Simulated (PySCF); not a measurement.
Gas-phase reaction: GeSe + 3 F₂ ⇌ SeF₄ + GeF₂

Computed with PySCF (xtb for GFN2) and rigid-rotor harmonic-oscillator thermochemistry at 1 bar. † marks an energy on the PBE0/def2-TZVP geometry and frequencies; other levels use their own. All species are closed-shell singlets. B3LYP is the form with VWN-RPA correlation. Ge, Se: all electrons, no relativistic terms. The harmonic model lacks anharmonicity and excited electronic states, which grow with temperature; levels with a mode under 35 cm⁻¹ are left out. Warning, point group unlike the PBE0 one: SeF₄ (GFN2-xTB).

| level | ΔE electronic, kJ | ΔH°(298 K), kJ | ΔS°(298 K), J/K | ΔG°(2500 K), kJ |
|---|---|---|---|---|
| B3LYP/def2-TZVP† | -1432 | -1427 | -270 | -797 |
| GFN2-xTB | -1381 | -1375 | -254 | -789 |
| PBE/def2-TZVP† | -1414 | -1408 | -270 | -778 |
| LDA/def2-TZVP† | -1533 | -1527 | -270 | -898 |
| ωB97M-V/def2-TZVP† | -1472 | -1467 | -270 | -837 |
ΔH° is lowest at LDA/def2-TZVP† and highest at GFN2-xTB. No reference value is set beside these.
